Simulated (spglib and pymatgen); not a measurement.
```cif
data_Ag6Cl18K6
_chemical_formula_sum 'K6 Ag6 Cl18'
_space_group_name_H-M_alt 'R3c :H'
_space_group_IT_number 161
_space_group_name_Hall 'R 3 -2"c'
_cell_length_a 7.18282
_cell_length_b 7.18282
_cell_length_c 17.18425
_cell_angle_alpha 90.000
_cell_angle_beta 90.000
_cell_angle_gamma 120.000
loop_
_atom_site_label
_atom_site_type_symbol
_atom_site_symmetry_multiplicity
_atom_site_Wyckoff_symbol
_atom_site_fract_x
_atom_site_fract_y
_atom_site_fract_z
_atom_site_occupancy
K1 K 6 a 0.00000 0.00000 0.25830 1
Ag1 Ag 6 a 0.00000 0.00000 0.00494 1
Cl1 Cl 18 b 0.12323 0.33277 0.08842 1
```

**Question.** How many optical modes are there at Γ, of which symmetry, and which show in IR and Raman spectra?

**Answer.** Point group 3m, 10 atoms in the primitive cell, 30 modes. Γ = 5A1 + 5A2 + 10E. Acoustic: A1 + E. IR active: 4A1 + 9E. Raman active: 4A1 + 9E. Silent: 5A2. (Labels as in phonopy's character tables, standard setting.)

**Question.** Can this crystal be polar, piezoelectric or chiral, and how many independent tensor components has it?

**Answer.** 
```
Quantity                                                                                              Result
------------------------  ----------------------------------------------------------------------------------
Point group                                                                                               3m
Centre of inversion                                                                                       no
Chiral (Sohncke) group                                                                                    no
Spontaneous polarisation                                                               allowed, components z
Dielectric tensor                                                      2 independent; non-zero ε11, ε22, ε33
Piezoelectric tensor                          4 independent; non-zero d15, d16, d21, d22, d24, d31, d32, d33
Elastic tensor            6 independent; non-zero C11, C12, C13, C14, C22, C23, C24, C33, C44, C55, C56, C66
```

(Cartesian frame: a along x, b in the xy plane; Voigt indices.)

Structure: Materials Project mp-998750, relaxed with DFT. Analysis: spglib and pymatgen, 0.01 Å.
